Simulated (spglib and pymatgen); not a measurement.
## CrCoP in Pnma

Space group Pnma (No. 62); a = 5.730 Å, b = 3.524 Å, c = 6.682 Å, α = β = γ = 90.00°

```
atom  site  symmetry       x       y       z
----  ----  --------  ------  ------  ------
Cr      4c       .m.  0.4728  0.2500  0.1735
Co      4c       .m.  0.1433  0.7500  0.0635
P       4c       .m.  0.2389  0.2500  0.8768
```

All P atoms are moved by 0.15 Å along [111], the rest is kept.

Task: Which space group has the crystal after this change?

Result: Triclinic, point group 1 (order 1, from 8), Pearson symbol aP12. Geometry alone; nothing is said of energy. Sites in one of the equivalent settings:

Space group P1 (No. 1); a = 3.5245 Å, b = 5.7301 Å, c = 6.6816 Å, α = 90.00°, β = 90.00°, γ = 90.00°

```tsv
atom	site	symmetry	x	y	z
Cr	1a	1	0.7500	0.0272	0.6735
Cr	1a	1	0.2500	0.9728	0.3265
Cr	1a	1	0.2500	0.4728	0.1735
Cr	1a	1	0.7500	0.5272	0.8265
Co	1a	1	0.7500	0.1433	0.0635
Co	1a	1	0.2500	0.8567	0.9365
Co	1a	1	0.2500	0.3567	0.5635
Co	1a	1	0.7500	0.6433	0.4365
P	1a	1	0.7342	0.7453	0.1074
P	1a	1	0.2342	0.2231	0.8610
P	1a	1	0.2342	0.7231	0.6074
P	1a	1	0.7342	0.2453	0.3610
```

Structure: Materials Project mp-1102834, relaxed with DFT. (spglib and pymatgen; tolerance 0.01 Å.)
